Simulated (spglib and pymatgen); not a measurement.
**TbAl₃Ni₂: one structure**

```cif
data_Al9Ni6Tb3
_chemical_formula_sum 'Tb3 Al9 Ni6'
_space_group_name_H-M_alt 'P6/mmm'
_space_group_IT_number 191
_space_group_name_Hall '-P 6 2'
_cell_length_a 8.97895
_cell_length_b 8.97895
_cell_length_c 4.04054
_cell_angle_alpha 90.000
_cell_angle_beta 90.000
_cell_angle_gamma 120.000
loop_
_atom_site_label
_atom_site_type_symbol
_atom_site_symmetry_multiplicity
_atom_site_Wyckoff_symbol
_atom_site_fract_x
_atom_site_fract_y
_atom_site_fract_z
_atom_site_occupancy
Tb1 Tb 2 d 0.33333 0.66667 0.50000 1
Tb2 Tb 1 a 0.00000 0.00000 0.00000 1
Al1 Al 3 f 0.00000 0.50000 0.00000 1
Al2 Al 6 k 0.29707 0.29707 0.50000 1
Ni1 Ni 6 l 0.18081 0.36162 0.00000 1
```

Q: Which lines does a powder of this crystal give with Fe Kα radiation (λ = 1.93735 Å)?

A: Simulated powder pattern, Fe Kα, λ = 1.93735 Å (kinematic, ideal powder, no thermal factors, no anomalous dispersion; the 30 strongest lines at most, above 1 %, up to 2θ = 90°):

```json
[
 {"2θ (°)": "14.31", "d (Å)": "7.776", "I/Imax (%)": "1.1", "hkl": "(1 0 -1 0)"},
 {"2θ (°)": "24.92", "d (Å)": "4.489", "I/Imax (%)": "38", "hkl": "(1 1 -2 0)"},
 {"2θ (°)": "27.74", "d (Å)": "4.041", "I/Imax (%)": "4.2", "hkl": "(0001)"},
 {"2θ (°)": "28.85", "d (Å)": "3.888", "I/Imax (%)": "10", "hkl": "(2 0 -2 0)"},
 {"2θ (°)": "31.35", "d (Å)": "3.585", "I/Imax (%)": "65", "hkl": "(1 0 -1 1)"},
 {"2θ (°)": "37.63", "d (Å)": "3.003", "I/Imax (%)": "26", "hkl": "(1 1 -2 1)"},
 {"2θ (°)": "38.49", "d (Å)": "2.939", "I/Imax (%)": "4.1", "hkl": "(2 1 -3 0)"},
 {"2θ (°)": "40.46", "d (Å)": "2.802", "I/Imax (%)": "24", "hkl": "(2 0 -2 1)"},
 {"2θ (°)": "43.89", "d (Å)": "2.592", "I/Imax (%)": "32", "hkl": "(3 0 -3 0)"},
 {"2θ (°)": "48.10", "d (Å)": "2.377", "I/Imax (%)": "100", "hkl": "(2 1 -3 1)"},
 {"2θ (°)": "51.13", "d (Å)": "2.245", "I/Imax (%)": "74", "hkl": "(2 2 -4 0)"},
 {"2θ (°)": "52.72", "d (Å)": "2.182", "I/Imax (%)": "40", "hkl": "(3 0 -3 1)"},
 {"2θ (°)": "57.30", "d (Å)": "2.020", "I/Imax (%)": "30", "hkl": "(0002)"},
 {"2θ (°)": "59.16", "d (Å)": "1.962", "I/Imax (%)": "16", "hkl": "(2 2 -4 1)"},
 {"2θ (°)": "61.21", "d (Å)": "1.903", "I/Imax (%)": "16", "hkl": "(3 1 -4 1)"},
 {"2θ (°)": "63.44", "d (Å)": "1.842", "I/Imax (%)": "7.4", "hkl": "(1 1 -2 2)"},
 {"2θ (°)": "65.41", "d (Å)": "1.793", "I/Imax (%)": "2.0", "hkl": "(2 0 -2 2)"},
 {"2θ (°)": "65.78", "d (Å)": "1.784", "I/Imax (%)": "2.6", "hkl": "(3 2 -5 0)"},
 {"2θ (°)": "67.14", "d (Å)": "1.752", "I/Imax (%)": "1.9", "hkl": "(4 0 -4 1)"},
 {"2θ (°)": "69.62", "d (Å)": "1.697", "I/Imax (%)": "7.9", "hkl": "(4 1 -5 0)"},
 {"2θ (°)": "71.16", "d (Å)": "1.665", "I/Imax (%)": "1.3", "hkl": "(2 1 -3 2)"},
 {"2θ (°)": "72.82", "d (Å)": "1.632", "I/Imax (%)": "11", "hkl": "(3 2 -5 1)"},
 {"2θ (°)": "74.88", "d (Å)": "1.593", "I/Imax (%)": "15", "hkl": "(3 0 -3 2)"},
 {"2θ (°)": "76.51", "d (Å)": "1.564", "I/Imax (%)": "7.6", "hkl": "(4 1 -5 1)"},
 {"2θ (°)": "80.34", "d (Å)": "1.502", "I/Imax (%)": "41", "hkl": "(2 2 -4 2)"},
 {"2θ (°)": "80.68", "d (Å)": "1.496", "I/Imax (%)": "7.3", "hkl": "(3 3 -6 0)"},
 {"2θ (°)": "83.73", "d (Å)": "1.451", "I/Imax (%)": "19", "hkl": "(5 0 -5 1)"},
 {"2θ (°)": "87.30", "d (Å)": "1.403", "I/Imax (%)": "5.4", "hkl": "(3 3 -6 1)"},
 {"2θ (°)": "89.08", "d (Å)": "1.381", "I/Imax (%)": "6.6", "hkl": "(4 2 -6 1)"}
]
```

Structure: Materials Project mp-1208327, relaxed with DFT. By spglib and pymatgen, symprec 0.01 Å.
